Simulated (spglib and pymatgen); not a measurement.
Film: CaH3Pd, Pm-3m (No. 221), a = b = c = 3.7067 Å, α = β = γ = 90.00°.

Substrate: GaN, P6₃mc (No. 186), a = b = 3.1889 Å, c = 5.1924 Å, α = β = 90.00°, γ = 120.00°; face (001).

Problem. How well do low-index faces of CaH3Pd match GaN (001)? Give a small common cell within about 3 % in length and 1 % in angle.

Solution. Several could match; the one computed here: lattice matching after Zur and McGill, cells up to 250 Å², about 3 % in length and 1 % in angle, strain as put on the film; geometry alone, chemistry at the interface ignored.

| film face | film meshes | substrate meshes | area (Å²) | side 1 (Å) | side 2 (Å) | angle (°) | strain 1 (%) | strain 2 (%) |
|---|---|---|---|---|---|---|---|---|
| (001) | 12 | 19 | 167.3 | 8.44 | 19.91 | 84.8 | +1.8 | -0.2 |
| (110) | 9 | 20 | 176.1 | 6.38 | 27.62 | 90.0 | -0.7 | +1.4 |
| (111) | 7 | 19 | 167.3 | 13.90 | 13.90 | 60.0 | +0.2 | +0.2 |
| (211) | 6 | 24 | 211.4 | 8.44 | 25.31 | 81.8 | +1.8 | +2.9 |

GaN: The structure is the DFT-relaxed one (GGA, GGA+U or r2SCAN) of Materials Project entry mp-804.

Structure: Materials Project mp-1207169, relaxed with DFT. Analysis: spglib and pymatgen, 0.01 Å.
